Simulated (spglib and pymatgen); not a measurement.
This cell was written in a non-standard basis with a shifted origin.

```
Ta3Te14Pd3
1.0
   -8.92666    12.56934    -0.95442
   -2.10931    -0.59020    -3.09272
  -18.06897    -1.51937    12.61339
Pd Ta Te
6 6 28
Direct
  0.13029   0.41391   0.86944
  0.62489   0.41931   0.41704
  0.14099   0.40321   0.50864
  0.64539   0.39881   0.12314
  0.10979   0.43441   0.16334
  0.61419   0.43001   0.77784
  0.61959   0.92461   0.60074
  0.10819   0.93601   0.99064
  0.13559   0.90861   0.68574
  0.64699   0.89721   0.29584
  0.13309   0.91111   0.33384
  0.62209   0.92211   0.95264
  0.49619   0.04801   0.41064
  0.54259   0.50161   0.25404
  0.03329   0.51091   0.43504
  0.72079   0.82341   0.45864
  0.50919   0.53501   0.69784
  0.25899   0.78521   0.87584
  0.71879   0.82541   0.69164
  0.00569   0.03851   0.13344
  0.46709   0.57711   0.00164
  0.97439   0.56981   0.98944
  0.97889   0.56531   0.73114
  0.24599   0.29821   0.58864
  0.28809   0.25611   0.28484
  0.74949   0.79471   0.15304
  0.03639   0.00781   0.59484
  0.21259   0.33161   0.03244
  0.77629   0.26791   0.55534
  0.23909   0.80511   0.42124
  0.53749   0.00671   0.09624
  0.51609   0.02811   0.86524
  0.72189   0.32231   0.85144
  0.21769   0.82651   0.19024
  0.51779   0.52641   0.55464
  0.01859   0.52561   0.29834
  0.78079   0.26341   0.29704
  0.23739   0.30681   0.73184
  0.03439   0.00981   0.82784
  0.73659   0.30761   0.98814
```

Q: What is the symmetry of this crystal? Give space group, standard cell and sites.

A: Monoclinic, point group 2/m, Pearson symbol mP40; the primitive cell holds 40 atoms. Sites, in one of the equivalent choices of origin:

Space group P2₁/m (No. 11); a = 14.9740 Å, b = 3.7898 Å, c = 21.2555 Å, α = γ = 90.00°, β = 107.19°

```csv
atom,site,symmetry,x,y,z
Ta,2e,m,0.6995,0.2500,0.4575
Ta,2e,m,0.0539,0.2500,0.8094
Ta,2e,m,0.4220,0.2500,0.1526
Te,2e,m,0.3138,0.2500,0.4454
Te,2e,m,0.1395,0.7500,0.2780
Te,2e,m,0.3817,0.2500,0.0098
Te,2e,m,0.2758,0.7500,0.1108
Te,2e,m,0.4484,0.2500,0.5886
Te,2e,m,0.1892,0.2500,0.5879
Te,2e,m,0.1129,0.2500,0.9530
Te,2e,m,0.7961,0.2500,0.1551
Te,2e,m,0.6586,0.2500,0.3154
Te,2e,m,0.9475,0.2500,0.2918
Te,2e,m,0.3860,0.2500,0.2674
Te,2e,m,0.0521,0.2500,0.1416
Te,2e,m,0.5570,0.7500,0.1538
Te,2e,m,0.1104,0.7500,0.4516
Pd,2e,m,0.7523,0.2500,0.0201
Pd,2e,m,0.1288,0.2500,0.3654
Pd,2e,m,0.4789,0.2500,0.7262
```

Structure: Materials Project mp-505132, relaxed with DFT. By spglib and pymatgen, symprec 0.01 Å.
